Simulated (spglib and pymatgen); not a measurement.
Simulated powder pattern, Fe Kα, λ = 1.93735 Å (kinematic, ideal powder, no thermal factors, no anomalous dispersion; the 14 strongest lines at most, above 1 %, up to 2θ = 90°):

| 2θ (°) | I/Imax (%) |
|---|---|
| 31.32 | 37 |
| 33.89 | 43 |
| 34.64 | 46 |
| 37.34 | 76 |
| 38.11 | 100 |
| 38.35 | 14 |
| 39.69 | 13 |
| 42.80 | 28 |
| 44.31 | 26 |
| 48.33 | 20 |
| 51.22 | 15 |
| 59.04 | 15 |
| 60.07 | 16 |
| 84.16 | 13 |

Question: To which candidate does the pattern belong?
A. Dy4Te3N2, P2₁/c (No. 14), a = 7.2480 Å, b = 11.7057 Å, c = 13.0305 Å, α = γ = 90.00°, β = 122.20°
B. Pr4Te3N2, Pnma (No. 62), a = 7.4650 Å, b = 11.8705 Å, c = 11.5050 Å, α = β = γ = 90.00°
C. Nd2TeO6, P2₁2₁2₁ (No. 19), a = 5.4393 Å, b = 9.3346 Å, c = 10.2114 Å, α = β = γ = 90.00°
D. Nd4Te3N2, Pnma (No. 62), a = 7.4138 Å, b = 11.7958 Å, c = 11.4129 Å, α = β = γ = 90.00°

Answer: D, Nd4Te3N2, Pnma (No. 62), a = 7.4138 Å, b = 11.7958 Å, c = 11.4129 Å, α = β = γ = 90.00°

Other candidates: Nd2TeO6, DFT-relaxed, Materials Project mp-31318; Pr4Te3N2, DFT-relaxed, Materials Project mp-570623; Dy4Te3N2, DFT-relaxed, Materials Project mp-1201962.

Structure: Materials Project mp-570646, relaxed with DFT. (spglib and pymatgen; tolerance 0.01 Å.)
